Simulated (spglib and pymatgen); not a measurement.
An unreduced description of a crystal follows.

```
CELL_PARAMETERS angstrom
     -4.72415    -4.76940     9.71075
      0.00000    -4.76940     9.71075
     -4.72415     4.76940     0.00000
ATOMIC_POSITIONS crystal
  Ce 0.18830 0.53221 0.21559
  Ce 0.67402 0.56077 0.72987
  Sn 0.93116 0.54649 0.97273
  Sn 0.67941 0.54999 0.22448
  Sn 0.18291 0.54299 0.72098
  Tl 0.93116 0.54649 0.47273
  Tl 0.43116 0.54649 0.47273
  Tl 0.43116 0.54649 0.97273
```

Task: Reduce this cell to its standard setting and name the space group.

Result: Orthorhombic, point group mmm, Pearson symbol oP8; the primitive cell holds 8 atoms. Sites, in one of the equivalent choices of origin:

Space group Pmmm (No. 47); a = 4.7241 Å, b = 4.7694 Å, c = 9.7108 Å, α = β = γ = 90.00°

| atom | site | symmetry | x | y | z |
|---|---|---|---|---|---|
| Ce | 2q | mm2 | 0.0000 | 0.0000 | 0.2429 |
| Tl | 1d | mmm | 0.5000 | 0.0000 | 0.5000 |
| Tl | 1e | mmm | 0.0000 | 0.5000 | 0.0000 |
| Tl | 1g | mmm | 0.0000 | 0.5000 | 0.5000 |
| Sn | 2t | mm2 | 0.5000 | 0.5000 | 0.2483 |
| Sn | 1b | mmm | 0.5000 | 0.0000 | 0.0000 |

Coordinates from mp-1226905 of the Materials Project (computed, not measured). Worked out with spglib and pymatgen to 0.01 Å.
